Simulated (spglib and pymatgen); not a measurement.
Input:

```
CELL_PARAMETERS angstrom
      7.62259     0.00000     0.00000
     -3.81130     6.60136     0.00000
      0.00000     0.00000     3.70943
ATOMIC_POSITIONS crystal
  Lu 0.00000 0.40600 0.50000
  Lu 0.40600 0.00000 0.50000
  Lu 0.59400 0.59400 0.50000
  In 0.00000 0.73632 0.00000
  In 0.73632 0.00000 0.00000
  In 0.26368 0.26368 0.00000
  Pd 0.33333 0.66667 0.00000
  Pd 0.66667 0.33333 0.00000
  Pd 0.00000 0.00000 0.50000
```

**Question.** Determine the space group and list the independent atoms.

**Answer.** Hexagonal, point group -6m2, Pearson symbol hP9; the primitive cell holds 9 atoms. Sites, in one of the equivalent choices of origin:

Space group P-62m (No. 189); a = b = 7.6226 Å, c = 3.7094 Å, α = β = 90.00°, γ = 120.00°

```
atom  site  symmetry       x       y       z
----  ----  --------  ------  ------  ------
Lu      3g       m2m  0.5940  0.5940  0.5000
In      3f       m2m  0.2637  0.2637  0.0000
Pd      2c      -6..  0.3333  0.6667  0.0000
Pd      1b      -62m  0.0000  0.0000  0.5000
```

Coordinates from mp-1079085 of the Materials Project (computed, not measured). Analysis: spglib and pymatgen, 0.01 Å.
